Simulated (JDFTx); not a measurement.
ZrOs(100) slab cut from bulk ZrOs (space group Pm-3m, indices of the conventional cell, lattice of the Materials Project entry mp-11541, not re-optimised): 5 atoms in 5 planes, a 1x1 cell of 10.74 Å² (|a| = 3.276, |b| = 3.276 Å), 6.0 Å between the outermost planes, Os outermost, slab composition Zr2Os3, cell height 22.6 Å, 6×6×1 k mesh, Fermi smearing 0.01 Ha, no spin polarisation. Whether this polymorph is the ambient one wasn't checked. Neither spin polarisation nor a larger cell was tried.

Profiles through the double layer of this slab, charged, in linear PCM (GLSSA13), water, 1 M NaF; PBE, GBRV ultrasoft potentials, plane waves to 20/100 Ha, a modified build of JDFTx. z is the height above the outermost atoms, φ the plane-averaged electrostatic potential energy of an electron (zero in the bulk liquid), ρ_b the bound charge of solvent and ions, s the cavity shape function (0 in the solid, 1 in the liquid).

| z (Å) | n (e/Å³) | s | φ (eV) | ρ_b (10⁻³ e/Å³) |
|---|---|---|---|---|
| 0.93 | 0.1705 | 0.00 | -2.626 | 0.01 |
| 1.39 | 0.0421 | 0.00 | -1.043 | -0.17 |
| 1.85 | 0.0115 | 0.01 | -0.176 | -5.68 |
| 2.31 | 0.0034 | 0.31 | -0.019 | -0.22 |
| 2.77 | 0.0011 | 0.92 | -0.013 | 1.09 |
| 3.24 | 0.0004 | 1.00 | -0.011 | 0.39 |
| 3.70 | 0.0001 | 1.00 | -0.009 | 0.13 |
| 4.16 | 0.0000 | 1.00 | -0.008 | 0.04 |
| 4.62 | 0.0000 | 1.00 | -0.007 | 0.01 |
| 5.08 | 0.0000 | 1.00 | -0.006 | 0.00 |
| 5.54 | 0.0000 | 1.00 | -0.005 | 0.00 |
| 6.00 | 0.0000 | 1.00 | -0.004 | 0.00 |
| 6.46 | 0.0000 | 1.00 | -0.004 | 0.00 |
| 6.92 | 0.0000 | 1.00 | -0.003 | 0.00 |
| 7.39 | 0.0000 | 1.00 | -0.003 | 0.00 |
| 7.85 | 0.0000 | 1.00 | -0.002 | 0.00 |

Problem. Is the electrode positively or negatively charged, and roughly by how much?

Solution. Positively: σ = 3.2 μC/cm² per face. The liquid's bound charge is of the opposite sign overall, and far from the surface φ decays with the screening length (3.0 Å).
